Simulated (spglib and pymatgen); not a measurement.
Simulated powder pattern, Cu Kα1, λ = 1.54056 Å (kinematic, ideal powder, no thermal factors, no anomalous dispersion; the 14 strongest lines at most, above 1 %, up to 2θ = 90°):

```csv
2θ (°),I/Imax (%)
27.21,13
30.20,48
31.83,17
31.87,81
32.95,37
33.48,100
33.83,21
36.21,29
45.29,33
48.45,20
53.75,21
54.70,15
58.16,14
64.82,31
```

**Question.** Pick the candidate that matches the pattern.
A. Yb3O4, Pnma (No. 62), a = 8.9962 Å, b = 3.4079 Å, c = 11.8284 Å, α = β = γ = 90.00°
B. SiO2, R-3, hexagonal axes (No. 148), a = b = 12.4918 Å, c = 7.1125 Å, α = β = 90.00°, γ = 120.00°
C. YbZn, Pm-3m (No. 221), a = b = c = 3.6118 Å, α = β = γ = 90.00°
D. YbP, Fm-3m (No. 225), a = b = c = 5.8002 Å, α = β = γ = 90.00°

**Answer.** A, Yb3O4, Pnma (No. 62), a = 8.9962 Å, b = 3.4079 Å, c = 11.8284 Å, α = β = γ = 90.00°

Other candidates: SiO2, DFT-relaxed, Materials Project mp-559550; YbZn, DFT-relaxed, Materials Project mp-1703; YbP, DFT-relaxed, Materials Project mp-2390.

Structure: Materials Project mp-1194318, relaxed with DFT. Analysis: spglib and pymatgen, 0.01 Å.
